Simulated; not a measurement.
# K3SBr (built on the sites of a database entry of K3BrO): from the cell to its phonons, part 2 of 2

How does K3SBr (built on the sites of a database entry of K3BrO) vibrate, and is this structure a minimum?

DFT PBEsol, scalar-relativistic, plane waves, PAW.

So far. Step 4 (Tight relaxation): The forces vanish by symmetry and the pressure is 0.008 GPa, within the tolerances set. The cell now holds 41.09 Å³/atom. Step 5 (Modes at Γ): Before it was imposed, the acoustic sum rule was missed by 1.2e-4 eV/Å² and the charge sum rule by 0.0010 e. Small misses are needed for a sound result but don't prove that mesh and cutoff are converged. The lowest optical mode is imaginary, 50.9i cm⁻¹, so the energy falls along it. The relaxed cell has a = 5.901 Å (conventional setting).

The structure was built from a prototype and need not be the compound's stable phase.

## (6) Phonons on a q mesh (continued)

Tetrahedra on a 12×12×12 mesh, mean over bins of 5 cm-1. Interpolated from a 2×2×2 q mesh. Phonon density of states against wavenumber; read off at these points:

```csv
wavenumber (cm⁻¹),phonon density of states (1/cm⁻¹/cell)
-58,0.0903
-48,0.231
-38,0.122
-28,0.129
-22,0.0318
-12,0.0084
-2,0.00646
8,0.00882
22,0.0494
32,0.0291
42,0.0399
52,0.0610
68,0.0547
78,0.0825
82,0.107
88,0.0598
98,0.0262
112,0.0213
122,0.0218
132,0.0217
142,0.0203
158,0.0243
168,0.0249
178,0.0234
188,0.0274
202,4.4e-4
212,0.0508
222,0.0467
232,0.0572
242,0.142
248,0.0380
258,0.0144
268,0.00306
```

The partial phonon density of states has structure finer than the step of the table below, so its rows give means over 20 cm⁻¹, whole bins alone (the curve runs from -68.6 to 284 cm⁻¹). Peaks (cm⁻¹: height): Br -48.6: 0.0952, 22.4: 0.0259; K -50.9: 0.134, -28.7: 0.111, 77.9: 0.0704, 120.1: 0.0338, 149.0: 0.0278, 182.3: 0.0437, 242.3: 0.0627; S 91.3: 0.0254, 120.1: 0.0249, 155.7: 0.0138, 182.3: 0.0137, 211.2: 0.0495, 242.3: 0.0645.

Phonopy on the run's constants, 9x9x9 mesh, Gaussian sigma 2.5 cm-1. Interpolated from a 2×2×2 q mesh. The partial phonon density of states by wavenumber; means over each step; values in 1/cm⁻¹/cell:

```
wavenumber (cm⁻¹)       Br        K        S
              -40   0.0575   0.0889   2.7e-4
              -20   0.0108   0.0358   3.5e-4
                0  0.00292  0.00274   1.3e-4
               20   0.0152   0.0126  0.00100
               40   0.0195   0.0189  0.00131
               60   0.0170   0.0394  0.00155
               80  0.00737   0.0582   0.0117
              100   9.2e-4   0.0143  0.00970
              120   4.5e-4   0.0183   0.0130
              140   9.5e-5  0.00965  0.00474
              160   1.2e-4   0.0183  0.00814
              180   6.3e-5   0.0178  0.00598
              200   3.5e-5  0.00318   0.0103
              220   9.0e-5   0.0143   0.0338
              240   8.4e-5   0.0382   0.0413
              260   4.6e-5  0.00561  0.00662
```

Symmetry leaves 4 wavevectors to solve. The lowest mode among them, the acoustic zeros apart, lies at q = (-0.5, -0.5, -0.5) and is imaginary, 59.2i cm⁻¹, so the energy falls along it.

## (7) Isotope substitution, element Br, natural mass 79.904 amu

An isotope changes the mass and not the force constants, so no new electronic calculation is needed; the shifts show which modes move this element.

The same force constants with the mass of Br changed from 79.904 to 80.916 u (phonopy, no LO-TO term). Both lists are sorted by frequency; levels can cross, so a row need not hold one and the same mode. Modes under 3 cm⁻¹ are left out. Isotope shifts, by row, the first 40 of 57 rows:

```
          q  rank  natural mass (cm⁻¹)  changed mass (cm⁻¹)
      0 0 0     1                -50.9               -50.73
      0 0 0     2                -50.9               -50.73
      0 0 0     3                -50.9               -50.73
      0 0 0     4               -32.37               -32.37
      0 0 0     5               -32.37               -32.37
      0 0 0     6               -32.37               -32.37
      0 0 0    10                88.35                88.29
      0 0 0    11                88.35                88.29
      0 0 0    12                88.35                88.29
      0 0 0    13                241.9                241.9
      0 0 0    14                241.9                241.9
      0 0 0    15                241.9                241.9
   0 0 -0.5     1               -46.13               -45.97
   0 0 -0.5     2               -46.13               -45.97
   0 0 -0.5     3               -31.21               -31.21
   0 0 -0.5     4               -31.21               -31.21
   0 0 -0.5     5               -17.61               -17.61
   0 0 -0.5     6                37.07                36.96
   0 0 -0.5     7                37.07                36.96
   0 0 -0.5     8                37.32                37.09
   0 0 -0.5     9                70.02                70.02
   0 0 -0.5    10                79.07                79.07
   0 0 -0.5    11                79.07                79.07
   0 0 -0.5    12                193.1                193.1
   0 0 -0.5    13                216.9                216.9
   0 0 -0.5    14                242.1                242.1
   0 0 -0.5    15                242.1                242.1
0 -0.5 -0.5     1               -58.92               -58.92
0 -0.5 -0.5     2               -52.51               -52.33
0 -0.5 -0.5     3               -52.51               -52.33
0 -0.5 -0.5     4               -24.46               -24.31
0 -0.5 -0.5     5                -7.58                -7.58
0 -0.5 -0.5     6                -7.58                -7.58
0 -0.5 -0.5     7                56.26                56.09
0 -0.5 -0.5     8                56.26                56.09
0 -0.5 -0.5     9                72.43                72.43
0 -0.5 -0.5    10                90.25                90.25
0 -0.5 -0.5    11                170.5                170.5
0 -0.5 -0.5    12                204.6                204.6
0 -0.5 -0.5    13                206.1                206.1
```

A mode of this element alone would shift by -0.63 %. The highest zone-centre frequency without the field goes from 241.9 to 241.9 cm⁻¹ (+0.0 %).

## (8) Isotope substitution, element K, natural mass 39.0983 amu

The same for K, from 39.10 to 40.96 u.

A mode of this element alone would shift by -2.30 %. The highest zone-centre frequency without the field goes from 241.9 to 239.2 cm⁻¹ (-1.1 %).

## (9) Isotope substitution, element S, natural mass 32.06 amu

The same for S, from 32.06 to 33.97 u.

A mode of this element alone would shift by -2.85 %. The highest zone-centre frequency without the field goes from 241.9 to 238.5 cm⁻¹ (-1.4 %).

## (10) Outcome

```
space group after relaxation (within 0.01 Å)            : Pm-3m
volume per atom                                         : 41.1 Å³
gap on the k-mesh                                       : 1.71 eV
highest optical mode at the zone centre (no LO-TO term) : 242 cm⁻¹
top of the zone-centre spectrum with the field          : 270 cm⁻¹
lowest optical zone-centre mode                         : -50.9 cm⁻¹
mean high-frequency dielectric constant                 : 2.73
largest Born charge (third of the trace)                : -1.97 e
lowest mode on the q mesh (acoustic modes at Γ apart)   : -59.2 cm⁻¹
highest frequency on the path or at a solved wavevector : 270 cm⁻¹
imaginary modes on the 2×2×2 q mesh                     : yes
```

**Reading.** Modes are clearly imaginary (beyond 10i cm⁻¹) at 4 of the 4 irreducible wavevectors, most at q = (-0.5, -0.5, -0.5) (59.2i cm⁻¹), so this structure is not a minimum of the energy. Without the field, the optical modes at Γ span -51 to 242 cm⁻¹ (negative means imaginary). With the macroscopic field of the longitudinal modes the top of the zone-centre spectrum lies at 270 cm⁻¹, against 242 cm⁻¹ without it. Among the real modes, the strongest infrared line is at 242 cm⁻¹. The starting cell was built on a prototype and not taken from a measurement, so the phase need not exist. These are harmonic frequencies at zero temperature: anharmonic shifts, linewidths and thermal expansion are left out.

Measured cost of this study's runs, whether or not they are used above (PBEsol, K3SBr, k-mesh 4×4×4, cutoff 420 eV), all on 8 threads of Arm Neoverse V2, shared host:

| run | atoms | q-mesh | runs | wall time |
| --- | --- | --- | --- | --- |
| SCF | 5 | – | 1 | 0.45 s |
| cell relaxation | 5 | – | 3 | 1.7 to 2.2 s each |
| DFPT phonons and Raman tensors | 5 | – | 1 | 71 s |
| DFPT phonons | 5 | 2×2×2 | 1 | 40 s |
| SCF | 10 | – | 32 | 1.4 to 2.7 s each |
| cell relaxation | 10 | – | 4 | 15 to 28 s each |

[Logs are printed without paths, hosts, clocks, repeated set-up lines and the standing remarks that a program may print on its own settings, such as how far it seeks lower states.]

[Hosts, paths, dates, database ids (printed as entryN), source tags and the programs' standing remarks are cut or masked in the printed files.]
